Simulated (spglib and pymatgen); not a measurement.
Space group I4/mmm (No. 139); a = b = 4.0145 Å, c = 14.0395 Å, α = β = γ = 90.00°

```json
[
 {"atom": "Rb", "site": "2a", "symmetry": "4/mmm", "x": "0.0000", "y": "0.0000", "z": "0.0000"},
 {"atom": "As", "site": "4e", "symmetry": "4mm", "x": "0.0000", "y": "0.0000", "z": "0.3473"},
 {"atom": "Rh", "site": "4d", "symmetry": "-4m2", "x": "0.0000", "y": "0.5000", "z": "0.2500"}
]
```

**Question.** Compute the powder pattern for Fe Kα radiation (λ = 1.93735 Å).

**Answer.** Simulated powder pattern, Fe Kα, λ = 1.93735 Å (kinematic, ideal powder, no thermal factors, no anomalous dispersion; the 30 strongest lines at most, above 1 %, up to 2θ = 90°):

```json
[
 {"2θ (°)": "15.86", "d (Å)": "7.020", "I/Imax (%)": "100", "hkl": "(002)"},
 {"2θ (°)": "32.04", "d (Å)": "3.510", "I/Imax (%)": "19", "hkl": "(004)"},
 {"2θ (°)": "37.07", "d (Å)": "3.047", "I/Imax (%)": "90", "hkl": "(103)"},
 {"2θ (°)": "43.20", "d (Å)": "2.632", "I/Imax (%)": "65", "hkl": "(112)"},
 {"2θ (°)": "49.79", "d (Å)": "2.301", "I/Imax (%)": "3.8", "hkl": "(105)"},
 {"2θ (°)": "52.06", "d (Å)": "2.207", "I/Imax (%)": "37", "hkl": "(114)"},
 {"2θ (°)": "57.71", "d (Å)": "2.007", "I/Imax (%)": "47", "hkl": "(200)"},
 {"2θ (°)": "60.26", "d (Å)": "1.930", "I/Imax (%)": "13", "hkl": "(202)"},
 {"2θ (°)": "64.89", "d (Å)": "1.806", "I/Imax (%)": "61", "hkl": "(116)"},
 {"2θ (°)": "67.00", "d (Å)": "1.755", "I/Imax (%)": "7.9", "hkl": "(008)"},
 {"2θ (°)": "67.55", "d (Å)": "1.742", "I/Imax (%)": "9.1", "hkl": "(204)"},
 {"2θ (°)": "70.61", "d (Å)": "1.676", "I/Imax (%)": "29", "hkl": "(213)"},
 {"2θ (°)": "79.65", "d (Å)": "1.513", "I/Imax (%)": "2.0", "hkl": "(215)"},
 {"2θ (°)": "80.92", "d (Å)": "1.493", "I/Imax (%)": "1.6", "hkl": "(118)"},
 {"2θ (°)": "83.55", "d (Å)": "1.454", "I/Imax (%)": "6.5", "hkl": "(109)"},
 {"2θ (°)": "86.08", "d (Å)": "1.419", "I/Imax (%)": "16", "hkl": "(220)"},
 {"2θ (°)": "87.25", "d (Å)": "1.404", "I/Imax (%)": "3.0", "hkl": "(0 0 10)"},
 {"2θ (°)": "88.26", "d (Å)": "1.391", "I/Imax (%)": "4.7", "hkl": "(222)"}
]
```

Coordinates from mp-1206926 of the Materials Project (computed, not measured). Worked out with spglib and pymatgen to 0.01 Å.
